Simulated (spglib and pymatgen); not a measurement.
Simulated powder pattern, Cu Kα, λ = 1.54184 Å (kinematic, ideal powder, no thermal factors, no anomalous dispersion; the 14 strongest lines at most, above 1 %, up to 2θ = 90°):

| 2θ (°) | I/Imax (%) |
|---|---|
| 25.18 | 40 |
| 29.62 | 100 |
| 35.91 | 39 |
| 44.37 | 16 |
| 47.21 | 48 |
| 51.69 | 86 |
| 58.34 | 5.9 |
| 60.71 | 12 |
| 64.55 | 6.9 |
| 70.44 | 8.7 |
| 72.60 | 17 |
| 76.13 | 12 |
| 83.74 | 12 |
| 87.15 | 8.2 |

Q: To which candidate does the pattern belong?
A. Zn(GaS2)2, I-4 (No. 82), a = b = 5.3090 Å, c = 10.4155 Å, α = β = γ = 90.00°
B. Zn(CrS2)2, Fd-3m, origin choice 1 (No. 227), a = b = c = 10.0029 Å, α = β = γ = 90.00°
C. ZnSO4, F-43m (No. 216), a = b = c = 7.7456 Å, α = β = γ = 90.00°
D. CrAgS2, R3m, hexagonal axes (No. 160), a = b = 3.5297 Å, c = 20.3490 Å, α = β = 90.00°, γ = 120.00°

A: B, Zn(CrS2)2, Fd-3m, origin choice 1 (No. 227), a = b = c = 10.0029 Å, α = β = γ = 90.00°

Other candidates: Zn(GaS2)2, DFT-relaxed, Materials Project mp-5350; ZnSO4, DFT-relaxed, Materials Project mp-545756; CrAgS2, DFT-relaxed, Materials Project mp-4182.

Coordinates from mp-4194 of the Materials Project (computed, not measured). Analysis: spglib and pymatgen, 0.01 Å.
